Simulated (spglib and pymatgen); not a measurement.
**BaV₂(P₂O₇)₂: one structure**

An unreduced description of a crystal follows.

```
CELL_PARAMETERS angstrom
     -4.42541     8.67389    -5.39449
     -4.96048     1.60696    -8.18590
     -0.86489   -11.82066     3.71323
ATOMIC_POSITIONS crystal
  Ba 0.52497 0.99117 0.58273
  O  0.58197 0.34287 0.21053
  O  0.81067 0.31347 0.93023
  O  0.75987 0.18107 0.03943
  O  0.46797 0.63947 0.95493
  O  0.29007 0.80127 0.12603
  O  0.33397 0.16437 0.72273
  O  0.75677 0.99947 0.34133
  O  0.94607 0.91417 0.26513
  O  0.03507 0.43577 0.77883
  O  0.71597 0.81797 0.44273
  O  0.01487 0.54657 0.38663
  O  0.10387 0.06817 0.90033
  O  0.29317 0.98287 0.82413
  O  0.23927 0.66887 0.23523
  P  0.57307 0.17747 0.15083
  P  0.81507 0.98727 0.05873
  P  0.23487 0.99507 0.10673
  P  0.47687 0.80487 0.01463
  V  0.82237 0.38097 0.50053
  V  0.22757 0.60137 0.66493
```

### Question
Find the space group, the conventional cell and the occupied Wyckoff positions.

### Answer
Triclinic, point group -1, Pearson symbol aP21; the primitive cell holds 21 atoms. Sites, in one of the equivalent choices of origin:

Space group P-1 (No. 2); a = 6.2620 Å, b = 6.3809 Å, c = 8.0633 Å, α = 96.44°, β = 101.24°, γ = 105.91°

| atom | site | symmetry | x | y | z |
|---|---|---|---|---|---|
| Ba | 1a | -1 | 0.0000 | 0.0000 | 0.0000 |
| V | 2i | 1 | 0.3796 | 0.6924 | 0.2306 |
| P | 2i | 1 | 0.1859 | 0.4721 | 0.8102 |
| P | 2i | 1 | 0.4800 | 0.2456 | 0.3337 |
| O | 2i | 1 | 0.7782 | 0.3534 | 0.0319 |
| O | 2i | 1 | 0.4292 | 0.0205 | 0.2191 |
| O | 2i | 1 | 0.0618 | 0.6698 | 0.2605 |
| O | 2i | 1 | 0.7387 | 0.3946 | 0.3383 |
| O | 2i | 1 | 0.4732 | 0.2331 | 0.5185 |
| O | 2i | 1 | 0.3140 | 0.3593 | 0.2414 |
| O | 2i | 1 | 0.3310 | 0.3132 | 0.8422 |

Coordinates from mp-557348 of the Materials Project (computed, not measured). Worked out with spglib and pymatgen to 0.01 Å.
